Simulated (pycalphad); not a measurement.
CALPHAD calculation (pycalphad, COST 507 light-alloy database (1999)), 1 atm. No gas phase is included, though pure Mg would boil below 1227 °C. The data set is of 1999 and partly superseded. Diffusion is slow at the low end, where real alloys seldom reach equilibrium.

Molar enthalpy of Cu-3.2Mg (at.%) in equilibrium (SER reference):

```csv
T (°C),H (kJ/mol),phases
1227,45.61,LIQUID
1177,44.04,LIQUID
1127,42.46,LIQUID
1077,40.89,LIQUID
1052,40.11,LIQUID
1027,35.05,LIQUID + FCC_A1
977,29.18,FCC_A1 + LIQUID
927,25.84,FCC_A1 + LIQUID
877,23.17,FCC_A1 + LIQUID
827,21.18,FCC_A1
802,20.46,FCC_A1
777,19.73,FCC_A1
727,18.29,FCC_A1
677,16.86,FCC_A1
627,15.44,FCC_A1
577,14.04,FCC_A1
527,12.64,FCC_A1
477,11.26,FCC_A1
427,9.89,FCC_A1
377,8.49,FCC_A1 + LAVES_C15
327,7.05,FCC_A1 + LAVES_C15
277,5.64,FCC_A1 + LAVES_C15
227,4.25,FCC_A1 + LAVES_C15
177,2.90,FCC_A1 + LAVES_C15
127,1.57,FCC_A1 + LAVES_C15
77,0.28,FCC_A1 + LAVES_C15
```

Cooling from 1052 °C to 827 °C, across the freezing range, releases 18.9 kJ/mol, or 304 J/g. The slope is 31 J/(mol K) in the liquid and 29 J/(mol K) just below the solidus, where it includes any heat of precipitation. Liquidus 1046 °C, solidus 850 °C. Changes were sought between steps of 25 K, so a narrower field can be missed.

Database names, with the compositions (at.%) that they take in these runs: LAVES_C15: Cu 67 Mg 33. FCC_A1 is fcc.
